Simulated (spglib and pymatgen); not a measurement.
CaSiAu in P-6m2

```cif
data_AuCaSi
_chemical_formula_sum 'Ca1 Si1 Au1'
_space_group_name_H-M_alt 'P-6m2'
_space_group_IT_number 187
_space_group_name_Hall 'P -6 2'
_cell_length_a 4.32759
_cell_length_b 4.32759
_cell_length_c 3.94250
_cell_angle_alpha 90.000
_cell_angle_beta 90.000
_cell_angle_gamma 120.000
loop_
_atom_site_label
_atom_site_type_symbol
_atom_site_symmetry_multiplicity
_atom_site_Wyckoff_symbol
_atom_site_fract_x
_atom_site_fract_y
_atom_site_fract_z
_atom_site_occupancy
Ca1 Ca 1 a 0.00000 0.00000 0.00000 1
Si1 Si 1 f 0.66667 0.33333 0.50000 1
Au1 Au 1 d 0.33333 0.66667 0.50000 1
```

Decompose the zone-centre vibrations into irreducible representations and say which are IR or Raman active.

Point group -6m2, 3 atoms in the primitive cell, 9 modes. Γ = 3E' + 3A2''. Acoustic: E' + A2''. IR active: 2E' + 2A2''. Raman active: 2E'. Silent: none. (Labels as in phonopy's character tables, standard setting.)

Coordinates from mp-1227046 of the Materials Project (computed, not measured). Worked out with spglib and pymatgen to 0.01 Å.
